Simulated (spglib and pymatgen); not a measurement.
Space group C2/c (No. 15); a = 12.356 Å, b = 4.973 Å, c = 7.839 Å, α = 90.00°, β = 111.86°, γ = 90.00°

```
atom  site  symmetry       x       y       z
----  ----  --------  ------  ------  ------
Cu      4b        -1  0.0000  0.5000  0.0000
Se      8f         1  0.1403  0.0658  0.3306
O       8f         1  0.1259  0.2736  0.4914
O       8f         1  0.1249  0.2723  0.1540
O       4e         2  0.0000  0.1125  0.7500
```

Task: Expand the sites to the full conventional cell.

Result: 32 atoms, in fractional coordinates:

```tsv
atom	x	y	z
Cu	0.0000	0.5000	0.0000
Cu	0.0000	0.5000	0.5000
Cu	0.5000	0.0000	0.0000
Cu	0.5000	0.0000	0.5000
Se	0.1403	0.0658	0.3306
Se	0.1403	0.9342	0.8306
Se	0.3597	0.4342	0.6694
Se	0.3597	0.5658	0.1694
Se	0.6403	0.4342	0.8306
Se	0.6403	0.5658	0.3306
Se	0.8597	0.0658	0.1694
Se	0.8597	0.9342	0.6694
O	0.1259	0.2736	0.4914
O	0.1259	0.7264	0.9914
O	0.3741	0.2264	0.5086
O	0.3741	0.7736	0.0086
O	0.6259	0.2264	0.9914
O	0.6259	0.7736	0.4914
O	0.8741	0.2736	0.0086
O	0.8741	0.7264	0.5086
O	0.1249	0.2723	0.1540
O	0.1249	0.7277	0.6540
O	0.3751	0.2277	0.8460
O	0.3751	0.7723	0.3460
O	0.6249	0.2277	0.6540
O	0.6249	0.7723	0.1540
O	0.8751	0.2723	0.3460
O	0.8751	0.7277	0.8460
O	0.0000	0.1125	0.7500
O	0.0000	0.8875	0.2500
O	0.5000	0.3875	0.2500
O	0.5000	0.6125	0.7500
```

Coordinates from mp-3199 of the Materials Project (computed, not measured). Worked out with spglib and pymatgen to 0.01 Å.
